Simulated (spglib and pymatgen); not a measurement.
A powder of ErCdGa is hexagonal.

Simulated powder pattern, Cu Kα, λ = 1.54184 Å (kinematic, ideal powder, no thermal factors, no anomalous dispersion; the 18 strongest lines at most, above 1 %, up to 2θ = 90°):

```tsv
2θ (°)	I/Imax (%)
25.00	6.1
28.85	14
32.41	96
35.59	100
38.49	50
41.46	32
43.89	14
43.94	9.5
53.38	14
57.73	26
57.85	30
61.96	10
69.65	21
69.76	13
69.94	10
71.82	13
73.40	6.9
88.12	8.2
```

Q: Assign Miller indices and find the cell.

A: Centring P, a = 7.146 Å, b = 7.146 Å, c = 4.356 Å, α = 90.00°, β = 90.00°, γ = 120.00°. Lines: 25.00° (1 0 -1 1), 28.85° (2 0 -2 0), 32.41° (1 1 -2 1), 35.59° (2 0 -2 1), 38.49° (2 1 -3 0), 41.46° (0002), 43.89° (3 0 -3 0), 43.94° (2 1 -3 1), 53.38° (3 1 -4 0), 57.73° (3 1 -4 1), 57.85° (2 1 -3 2), 61.96° (3 0 -3 2), 69.65° (3 2 -5 1), 69.76° (3 1 -4 2), 69.94° (1 1 -2 3), 71.82° (2 0 -2 3), 73.40° (4 1 -5 1), 88.12° (3 1 -4 3). The structure behind the pattern has space group P-62m (No. 189); the lines alone need not fix it.

Structure: Materials Project mp-1078684, relaxed with DFT. By spglib and pymatgen, symprec 0.01 Å.
